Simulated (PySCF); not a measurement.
Gas-phase reaction: 2 H₃SiGeH₃ + GeH₂ → 3 GeH₄ + 2 SiH

Method: PySCF energies plus ideal-gas RRHO corrections (1 bar). † marks an energy on the PBE0/def2-TZVP geometry and frequencies. CCSD(T) freezes the core. Open shells (unrestricted): SiH (multiplicity 2, electronic degeneracy 4); the rest are closed-shell singlets. Spin-orbit splitting is ignored; it lowers the true energy and changes the entropy of SiH. B3LYP is the form with VWN-RPA correlation. Ge: all electrons, no relativistic terms. GeH₂: computed as isolated molecules; such fragments, hydroxides, amides, oligomers or adducts are transient or little studied in the gas. CCSD(T) isn't extrapolated to the basis-set limit; its ΔH°(298 K) is 454.9 kJ in def2-SVP and 487.4 kJ in def2-TZVPP. The harmonic model lacks anharmonicity and excited electronic states, which grow with temperature; levels with a mode under 35 cm⁻¹ are left out. Internal rotation in H₃SiGeH₃ is treated as a harmonic vibration of one conformer, which makes the entropy rough. Warning, large T1 diagnostic: SiH (CCSD(T)/def2-TZVPP†).

ΔH° and ΔS° at 298 K: B3LYP/def2-TZVP† 492 kJ, 243 J/K; CCSD(T)/def2-SVP† 455 kJ, 243 J/K; CCSD(T)/def2-TZVPP† 487 kJ, 243 J/K.

**Question.** With the heat capacities included, give log10 K (1 bar) at 500, 800, 1800, 2000, 2500 K from B3LYP/def2-TZVP†, CCSD(T)/def2-SVP†, CCSD(T)/def2-TZVPP†.

**Answer.** 
```tsv
T (K)	B3LYP/def2-TZVP†	CCSD(T)/def2-SVP†	CCSD(T)/def2-TZVPP†
500	-38.8	-34.9	-38.3
800	-19.7	-17.3	-19.4
1800	-2.5	-1.4	-2.4
2000	-1.2	-0.2	-1.1
2500	1.2	1.9	1.3
```
